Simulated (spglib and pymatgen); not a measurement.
## CeGa2 in P6/mmm

Space group P6/mmm (No. 191); a = b = 4.2507 Å, c = 4.3388 Å, α = β = 90.00°, γ = 120.00°

```csv
atom,site,symmetry,x,y,z
Ce,1a,6/mmm,0.0000,0.0000,0.0000
Ga,2d,-6m2,0.3333,0.6667,0.5000
```

Task: Expand the sites to the full conventional cell.

Result: 3 atoms, in fractional coordinates:

```
atom       x       y       z
----  ------  ------  ------
Ce    0.0000  0.0000  0.0000
Ga    0.3333  0.6667  0.5000
Ga    0.6667  0.3333  0.5000
```

Coordinates from mp-2209 of the Materials Project (computed, not measured). Worked out with spglib and pymatgen to 0.01 Å.
